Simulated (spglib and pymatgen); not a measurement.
Simulated powder pattern, Cu Kα1, λ = 1.54056 Å (kinematic, ideal powder, no thermal factors, no anomalous dispersion; the 14 strongest lines at most, above 1 %, up to 2θ = 90°):

```csv
2θ (°),I/Imax (%)
29.85,93
32.82,55
34.11,72
35.81,42
36.52,23
37.38,50
37.83,50
41.76,45
43.50,25
44.95,99
45.95,100
47.29,55
62.02,28
76.77,37
```

Pick the candidate that matches the pattern.
A) Sc3Si3Ru, Pnma (No. 62), a = 11.7285 Å, b = 3.9985 Å, c = 10.3094 Å, α = β = γ = 90.00°
B) ScFeB4, Pbam (No. 55), a = 5.7675 Å, b = 11.1336 Å, c = 3.2271 Å, α = β = γ = 90.00°
C) TaBRu, Pmma (No. 51), a = 10.8224 Å, b = 3.1479 Å, c = 6.3143 Å, α = β = γ = 90.00°
D) Sc2B4Ru5, Pbam (No. 55), a = 8.5006 Å, b = 10.0229 Å, c = 2.9904 Å, α = β = γ = 90.00°

D, Sc2B4Ru5, Pbam (No. 55), a = 8.5006 Å, b = 10.0229 Å, c = 2.9904 Å, α = β = γ = 90.00°

Other candidates: ScFeB4, DFT-relaxed, Materials Project mp-1191106; TaBRu, DFT-relaxed, Materials Project mp-1205358; Sc3Si3Ru, DFT-relaxed, Materials Project mp-1193608.

Coordinates from mp-1209048 of the Materials Project (computed, not measured). By spglib and pymatgen, symprec 0.01 Å.
